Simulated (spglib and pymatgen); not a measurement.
Space group Pnma (No. 62); a = 5.9457 Å, b = 8.1751 Å, c = 5.6360 Å, α = β = γ = 90.00°

```tsv
atom	site	symmetry	x	y	z
Nd	4c	.m.	0.0629	0.2500	0.9805
In	4b	-1	0.0000	0.0000	0.5000
O	4c	.m.	0.4481	0.2500	0.1237
O	8d	1	0.1942	0.5639	0.1908
```

The cell is strained by -3 % along [111]; perpendicular directions and fractional coordinates are kept.

Q: What space group results, and how do the sites split?

A: Triclinic, point group -1 (order 2, from 8), Pearson symbol aP20. Geometry alone; nothing is said of energy. Sites in one of the equivalent settings:

Space group P-1 (No. 2); a = 5.5963 Å, b = 5.8991 Å, c = 8.0537 Å, α = 91.26°, β = 91.19°, γ = 90.86°

```tsv
atom	site	symmetry	x	y	z
Nd	2i	1	0.9805	0.0629	0.2500
Nd	2i	1	0.5195	0.5629	0.2500
In	1d	-1	0.5000	0.0000	0.0000
In	1c	-1	0.0000	0.5000	0.0000
In	1g	-1	0.0000	0.5000	0.5000
In	1f	-1	0.5000	0.0000	0.5000
O	2i	1	0.6237	0.0519	0.7500
O	2i	1	0.1237	0.4481	0.2500
O	2i	1	0.1908	0.1942	0.5639
O	2i	1	0.6908	0.3058	0.4361
O	2i	1	0.6908	0.3058	0.0639
O	2i	1	0.1908	0.1942	0.9361
```

Coordinates from mp-755138 of the Materials Project (computed, not measured). By spglib and pymatgen, symprec 0.01 Å.
